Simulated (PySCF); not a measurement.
Gas-phase reaction: 2 Cl2 + Ge3H8 → GeCl4 + 2 GeH4

Energies from PySCF, thermal terms from the rigid-rotor harmonic-oscillator model, ideal gas at 1 bar. † marks an energy on the PBE0/def2-TZVP geometry and frequencies; other levels use their own. MP2 freezes the core. 6-31G* has spherical d functions here. All species are closed-shell singlets. B3LYP is the form with VWN-RPA correlation. Ge: all electrons, no relativistic terms. MP2 isn't extrapolated to the basis-set limit; its ΔH°(298 K) is -631.6 kJ in def2-SVP and -593.3 kJ in def2-TZVPP. The harmonic model lacks anharmonicity and excited electronic states, which grow with temperature; levels with a mode under 35 cm⁻¹ are left out. Internal rotation in Ge3H8 is treated as a harmonic vibration of one conformer, which makes the entropy rough.

ΔH° and ΔS° at 298 K: B3LYP/def2-TZVP† -532 kJ, -49 J/K; HF/6-31G* -613 kJ, -49 J/K; MP2/def2-SVP† -632 kJ, -49 J/K; PBE/def2-SVP -549 kJ, -50 J/K.

### Question
With the heat capacities included, give log10 K (1 bar) at 800, 1200, 1600, 2000, 2500 K from B3LYP/def2-TZVP†, HF/6-31G*, MP2/def2-SVP†, PBE/def2-SVP.

### Answer
```json
[
 {"T (K)": "800", "B3LYP/def2-TZVP†": "32.0", "HF/6-31G*": "37.2", "MP2/def2-SVP†": "38.5", "PBE/def2-SVP": "33.0"},
 {"T (K)": "1200", "B3LYP/def2-TZVP†": "20.3", "HF/6-31G*": "23.8", "MP2/def2-SVP†": "24.6", "PBE/def2-SVP": "20.9"},
 {"T (K)": "1600", "B3LYP/def2-TZVP†": "14.4", "HF/6-31G*": "17.0", "MP2/def2-SVP†": "17.6", "PBE/def2-SVP": "14.8"},
 {"T (K)": "2000", "B3LYP/def2-TZVP†": "10.8", "HF/6-31G*": "12.9", "MP2/def2-SVP†": "13.4", "PBE/def2-SVP": "11.2"},
 {"T (K)": "2500", "B3LYP/def2-TZVP†": "8.0", "HF/6-31G*": "9.6", "MP2/def2-SVP†": "10.0", "PBE/def2-SVP": "8.2"}
]
```
